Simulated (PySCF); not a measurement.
Gas-phase reaction: B(OH)₃ → BH + 2 H + 3 O

Computed with PySCF and rigid-rotor harmonic-oscillator thermochemistry at 1 bar. † marks an energy on the PBE0/def2-TZVP geometry and frequencies; other levels use their own. CCSD(T) freezes the core. 6-31G* has spherical d functions here. Open shells (unrestricted): H (multiplicity 2), O (multiplicity 3); the rest are closed-shell singlets. Spin-orbit splitting is ignored; it lowers the true energy and changes the entropy of O. CCSD(T) isn't extrapolated to the basis-set limit.

ωB97X-V/def2-TZVP† gives ΔH°(298 K) = 2609 kJ.

### Question
What do HF/6-31G*, PBE0/def2-TZVP, CCSD(T)/def2-SVP† give?

### Answer
HF/6-31G*: 1780 kJ; PBE0/def2-TZVP: 2603 kJ; CCSD(T)/def2-SVP†: 2474 kJ. For scale, ΔH°(298 K) is 2609 kJ at this level, 2621 kJ at ωB97M-V/def2-TZVP†, and runs from 1780 to 3693 kJ over the 20 levels computed.
